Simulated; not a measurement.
Input file for the program: R-wB97M-V/def2-TZVPPD on C3H11As (a complex), monomers drawn apart or pushed together. Files ending in .json are basis or fitting sets from the Basis Set Exchange.

Input for the program:
```yaml
crystal:
  periodic: [false, false, false]
  atoms:
    - {symbol: As, position_ang: [-0.33782335, -0.14148633, -0.37311706]}
    - {symbol: H, position_ang: [0.04429564, 0.01413480, -1.84203338]}
    - {symbol: H, position_ang: [0.72880487, -1.20703605, -0.14915932]}
    - {symbol: H, position_ang: [0.60853676, 0.97518613, 0.05119282]}
    - {symbol: C, position_ang: [0.89516599, -0.76056270, 7.64662749]}
    - {symbol: C, position_ang: [0.40582263, -0.20201829, 6.31317617]}
    - {symbol: C, position_ang: [-0.43924531, 1.05841243, 6.47326658]}
    - {symbol: H, position_ang: [1.49747514, -1.66042194, 7.50819619]}
    - {symbol: H, position_ang: [1.50753888, -0.02734632, 8.17746955]}
    - {symbol: H, position_ang: [0.05436952, -1.01810285, 8.29549736]}
    - {symbol: H, position_ang: [-0.17746458, -0.96626286, 5.79094830]}
    - {symbol: H, position_ang: [1.26667465, 0.01501443, 5.67374223]}
    - {symbol: H, position_ang: [-0.78684471, 1.43377882, 5.50925814]}
    - {symbol: H, position_ang: [-1.31949670, 0.86308543, 7.09065550]}
    - {symbol: H, position_ang: [0.13214355, 1.85470163, 6.95672615]}
basis:
  gaussian:
    orbitals: def2-TZVPPD.json
hamiltonian:
  xc: {name: wB97M-V}
scf: {lower_state_search: off}
```

Program output:

```
Functional definition: wB97M-V
[...]
these checks for a lower state are left out or cut short: stability, starts, cluster_reference, orbital_swaps, neighbouring_geometries, increment
integrals: 0.41 GiB planned
1589 factors; their error is unknown
integrals: 0.44 GiB planned
503 factors; integrals over basis functions are off by at most 1.6e-5 eV
mean field: 1.93 GiB planned
mean field evaluation 1: about -64121.8709 eV, gradient 4.7e1 eV
mean field evaluation 2: about -64123.9911 eV, gradient 3.5e1 eV
mean field evaluation 4: about -64126.8233 eV, gradient 8.8e-1 eV
mean field evaluation 8: about -64126.9428 eV, gradient 7.6e-1 eV
mean field evaluation 16: about -64126.9435 eV, gradient 1.3e-5 eV
mean field -64126.94353828 eV, -2356.6217082285 hartree, gradient 5.3e-6 eV, S^2 0.000000; 0 other end points of the search recorded, 0 dependent functions left out
reference -64126.94361660 eV, -2356.6217111063 hartree; 31, 31 occupied and 321, 321 virtual orbitals, 1589 factors
Total energy: -64126.94361660 eV, -2356.6217111063 hartree
Checks for a lower state left out: stability, starts, cluster_reference, orbital_swaps, neighbouring_geometries, increment
```

The run converged.

Cost: about 16 core-seconds (a rough figure).
